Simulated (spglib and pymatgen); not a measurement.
## DyCoO$_{3}$ in Pnma

Space group Pnma (No. 62); a = 5.414 Å, b = 7.353 Å, c = 5.121 Å, α = 90.00°, β = 90.00°, γ = 90.00°

| atom | site | symmetry | x | y | z |
|---|---|---|---|---|---|
| Dy | 4c | .m. | 0.0704 | 0.2500 | 0.9814 |
| Co | 4b | -1 | 0.0000 | 0.0000 | 0.5000 |
| O | 4c | .m. | 0.4742 | 0.2500 | 0.0975 |
| O | 8d | 1 | 0.1993 | 0.5490 | 0.1934 |

Question: Do the factor-group analysis of the Γ-point phonons.

Answer: Point group mmm, 20 atoms in the primitive cell, 60 modes. Γ = 7Ag + 5B1g + 7B2g + 5B3g + 8Au + 10B1u + 8B2u + 10B3u. Acoustic: B1u + B2u + B3u. IR active: 9B1u + 7B2u + 9B3u. Raman active: 7Ag + 5B1g + 7B2g + 5B3g. Silent: 8Au. (Labels as in phonopy's character tables, standard setting.)

Coordinates from mp-22137 of the Materials Project (computed, not measured). Analysis: spglib and pymatgen, 0.01 Å.
